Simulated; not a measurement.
Input file for the program: U-PBE0/def2-TZVPP on LiAl+, 2S+1 = 4, a spin state set in the input, which need not be the lowest. Charge +1.

Input for the program:
```yaml
crystal:
  periodic: [false, false, false]
  atoms:
    - {symbol: Li, position_ang: [0.00000000, 0.00000000, 0.00000000]}
    - {symbol: Al, position_ang: [0.00000000, 0.00000000, 2.36500000]}
basis:
  gaussian:
    orbitals: def2-TZVPP
hamiltonian:
  xc: {name: PBE0}
total_charge: 1
magnetization: {spin_polarized: true, initial_magnetization: 3}
relax: {f_tol: 0.002, max_steps: 120}
```

The log:

```
WARN dft: RAYON_NUM_THREADS=1 ignored (pool sized by the plan → 1); use --threads N
Functional definition: PBE0
integrals: 0.01 GiB planned
445 factors; their error is unknown
mean field: 0.14 GiB planned
mean field evaluation 1: about -6786.3486 eV, gradient 4.4e0 eV
mean field evaluation 2: about -6786.4591 eV, gradient 2.1e0 eV
mean field evaluation 4: about -6786.4667 eV, gradient 3.7e-2 eV
mean field evaluation 8: about -6786.4763 eV, gradient 1.2e-3 eV
mean field evaluation 16: about -6786.4763 eV, gradient 4.0e-5 eV
mean field -6786.47626685 eV, -249.3984027680 hartree, gradient 4.0e-5 eV, S^2 3.750015; 1 other end points of the search recorded, 0 dependent functions left out
the calculation of the forces begins
reference -6786.47630007 eV, -249.3984039887 hartree; 9, 6 occupied and 52, 55 virtual orbitals, 445 factors
relax step   1: F+E_penalty+E_count = -6786.47626685 eV  Δ(F+E_penalty+E_count) = +0.000e0 eV  max|allowed force component| = 1.832e0 eV/Å  Δτ_max = 0.0000 Å  (38 SCF iters, accepted)
these checks for a lower state are left out or cut short: starts, cluster_reference, orbital_swaps, neighbouring_geometries, increment
integrals: 0.01 GiB planned
445 factors; their error is unknown
mean field: 0.14 GiB planned
mean field -6786.88391635 eV, -249.4133836106 hartree, gradient 1.6e-5 eV, S^2 3.750014; 0 other end points of the search recorded, 0 dependent functions left out
the calculation of the forces begins
reference -6786.88395078 eV, -249.4133848761 hartree; 9, 6 occupied and 52, 55 virtual orbitals, 445 factors
relax step   2: F+E_penalty+E_count = -6786.88391635 eV  Δ(F+E_penalty+E_count) = -4.076e-1 eV  max|allowed force component| = 4.664e-1 eV/Å  Δτ_max = 0.1950 Å  (27 SCF iters, accepted)
these checks for a lower state are left out or cut short: starts, cluster_reference, orbital_swaps, neighbouring_geometries, increment
integrals: 0.01 GiB planned
445 factors; their error is unknown
mean field: 0.14 GiB planned
mean field -6786.93762761 eV, -249.4153574632 hartree, gradient 5.9e-5 eV, S^2 3.750014; 0 other end points of the search recorded, 0 dependent functions left out
the calculation of the forces begins
reference -6786.93766269 eV, -249.4153587524 hartree; 9, 6 occupied and 52, 55 virtual orbitals, 445 factors
relax step   3: F+E_penalty+E_count = -6786.93762761 eV  Δ(F+E_penalty+E_count) = -5.371e-2 eV  max|allowed force component| = 1.663e-1 eV/Å  Δτ_max = 0.0880 Å  (25 SCF iters, accepted)
these checks for a lower state are left out or cut short: starts, cluster_reference, orbital_swaps, neighbouring_geometries, increment
integrals: 0.01 GiB planned
445 factors; their error is unknown
mean field: 0.14 GiB planned
mean field evaluation 32: about -6786.9329 eV, gradient 2.2e-2 eV
mean field -6786.94281309 eV, -249.4155480261 hartree, gradient 1.3e-5 eV, S^2 3.750014; 0 other end points of the search recorded, 0 dependent functions left out
the calculation of the forces begins
reference -6786.94284989 eV, -249.4155493784 hartree; 9, 6 occupied and 52, 55 virtual orbitals, 445 factors
relax step   4: F+E_penalty+E_count = -6786.94281309 eV  Δ(F+E_penalty+E_count) = -5.185e-3 eV  max|allowed force component| = 9.757e-2 eV/Å  Δτ_max = 0.1355 Å  (27 SCF iters, accepted)
these checks for a lower state are left out or cut short: starts, cluster_reference, orbital_swaps, neighbouring_geometries, increment
integrals: 0.01 GiB planned
445 factors; their error is unknown
mean field: 0.14 GiB planned
mean field -6786.94874579 eV, -249.4157660487 hartree, gradient 2.1e-5 eV, S^2 3.750014; 0 other end points of the search recorded, 0 dependent functions left out
the calculation of the forces begins
reference -6786.94878149 eV, -249.4157673606 hartree; 9, 6 occupied and 52, 55 virtual orbitals, 445 factors
relax step   5: F+E_penalty+E_count = -6786.94874579 eV  Δ(F+E_penalty+E_count) = -5.933e-3 eV  max|allowed force component| = 2.791e-2 eV/Å  Δτ_max = 0.0761 Å  (25 SCF iters, accepted)
these checks for a lower state are left out or cut short: starts, cluster_reference, orbital_swaps, neighbouring_geometries, increment
integrals: 0.01 GiB planned
445 factors; their error is unknown
mean field: 0.14 GiB planned
mean field -6786.94914261 eV, -249.4157806314 hartree, gradient 1.9e-5 eV, S^2 3.750014; 0 other end points of the search recorded, 0 dependent functions left out
the calculation of the forces begins
reference -6786.94917847 eV, -249.4157819493 hartree; 9, 6 occupied and 52, 55 virtual orbitals, 445 factors
relax step   6: F+E_penalty+E_count = -6786.94914261 eV  Δ(F+E_penalty+E_count) = -3.968e-4 eV  max|allowed force component| = 2.497e-3 eV/Å  Δτ_max = 0.0132 Å  (26 SCF iters, accepted)
these checks for a lower state are left out or cut short: starts, cluster_reference, orbital_swaps, neighbouring_geometries, increment
integrals: 0.01 GiB planned
445 factors; their error is unknown
mean field: 0.14 GiB planned
mean field -6786.94914590 eV, -249.4157807526 hartree, gradient 2.4e-5 eV, S^2 3.750014; 0 other end points of the search recorded, 0 dependent functions left out
the calculation of the forces begins
reference -6786.94918178 eV, -249.4157820712 hartree; 9, 6 occupied and 52, 55 virtual orbitals, 445 factors
relax step   7: F+E_penalty+E_count = -6786.94914590 eV  Δ(F+E_penalty+E_count) = -3.298e-6 eV  max|allowed force component| = 3.175e-4 eV/Å  Δτ_max = 0.0015 Å  (21 SCF iters, accepted)
integrals: 0.01 GiB planned
445 factors; their error is unknown
mean field: 0.14 GiB planned
mean field evaluation 64: about -6786.9491 eV, gradient 6.2e-3 eV
mean field -6786.94914590 eV, -249.4157807526 hartree, gradient 2.4e-5 eV, S^2 3.750014; 2 other end points of the search recorded, 0 dependent functions left out
the calculation of the forces begins
reference -6786.94918178 eV, -249.4157820712 hartree; 9, 6 occupied and 52, 55 virtual orbitals, 445 factors
Total energy: -6786.94918178 eV, -249.4157820712 hartree
Atom 0 at    -0.000000     0.000000    -0.357036 Å, force    -0.000000     0.000000     0.000318 eV/Å
Atom 1 at     0.000000    -0.000000     2.722036 Å, force     0.000000     0.000000    -0.000318 eV/Å
Dipole moment:     0.000000     0.000000    -1.614493 e Å
```

The run converged.

Cost: roughly 6 core-seconds.
